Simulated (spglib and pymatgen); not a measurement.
```cif
data_Cs8Ir2O8
_chemical_formula_sum 'Cs8 Ir2 O8'
_space_group_name_H-M_alt 'C2/m'
_space_group_IT_number 12
_space_group_name_Hall '-C 2y'
_cell_length_a 10.43105
_cell_length_b 6.74221
_cell_length_c 6.72495
_cell_angle_alpha 90.000
_cell_angle_beta 108.679
_cell_angle_gamma 90.000
loop_
_atom_site_label
_atom_site_type_symbol
_atom_site_symmetry_multiplicity
_atom_site_Wyckoff_symbol
_atom_site_fract_x
_atom_site_fract_y
_atom_site_fract_z
_atom_site_occupancy
Cs1 Cs 4 i 0.19012 0.00000 0.58990 1
Cs2 Cs 4 i 0.38407 0.00000 0.15723 1
Ir1 Ir 2 a 0.00000 0.00000 0.00000 1
O1 O 8 j 0.10661 0.20203 0.18188 1
```

Q: With the formal charges Cs +1, Ir +4, O -2, give the electrostatic site potentials and the Ewald energy per formula unit.

A: Ewald energy -179.90 eV per Cs4IrO4 (-17358 kJ/mol). Potentials: Cs (4i at 0.190, 0.000, 0.590) -8.83 V, Cs (4i at 0.384, 0.000, 0.157) -9.03 V, Ir (2a) -40.88 V, O (8j) 20.07 V (zero of potential: the cell average). This is the point-charge term alone, without repulsion, polarisation or covalency.

Structure: Materials Project mp-561672, relaxed with DFT. Analysis: spglib and pymatgen, 0.01 Å.
